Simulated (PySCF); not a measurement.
Gas-phase reaction: 3 GeO + 3 GeCl₄ = 6 GeCl₂ + O₃

Energies from PySCF, thermal terms from the rigid-rotor harmonic-oscillator model, ideal gas at 1 bar. † marks an energy on the PBE0/def2-TZVP geometry and frequencies; other levels use their own. CCSD(T) freezes the core. 6-31G* has spherical d functions here. All species are closed-shell singlets. B3LYP is the form with VWN-RPA correlation. Ge: all electrons, no relativistic terms. CCSD(T) isn't extrapolated to the basis-set limit. Strong static correlation: O₃. Warning, large T1 diagnostic: GeO, O₃ (CCSD(T)/def2-SVP†, CCSD(T)/def2-TZVPP†).

B3LYP/6-31G* gives ΔH°(298 K) = 550 kJ.

### Question
What do HF/6-31G*, CCSD(T)/def2-TZVPP†, CCSD(T)/def2-SVP† give?

### Answer
HF/6-31G*: 742 kJ; CCSD(T)/def2-TZVPP†: 836 kJ; CCSD(T)/def2-SVP†: 846 kJ. For scale, ΔH°(298 K) is 550 kJ at this level, 727 kJ at ωB97M-V/def2-TZVP†, and runs from 445 to 957 kJ over the 20 levels computed († marks an energy on the PBE0/def2-TZVP geometry).
